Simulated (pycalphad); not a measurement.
Source of the numbers: pycalphad with the COST 507 light-alloy database (1999); pressure 1 atm. No gas phase is included, though pure Mg would boil below 1127 °C. These are 1990s assessments: newer ones move some temperatures and phases. Amounts are mole fractions of atoms.

Q: Give the equilibrium state of Mg-82.5Fe (at.%) at 677 °C.

A: bcc, fraction 0.825, with 99.99 Fe at.%; liquid, fraction 0.175, with 0.01 Fe at.%.

Q: Give the equilibrium state of Mg-82.5Fe (at.%) at 1127 °C.

A: fcc, fraction 0.826, with 99.77 Fe at.%; liquid, fraction 0.174, with 0.27 Fe at.%.
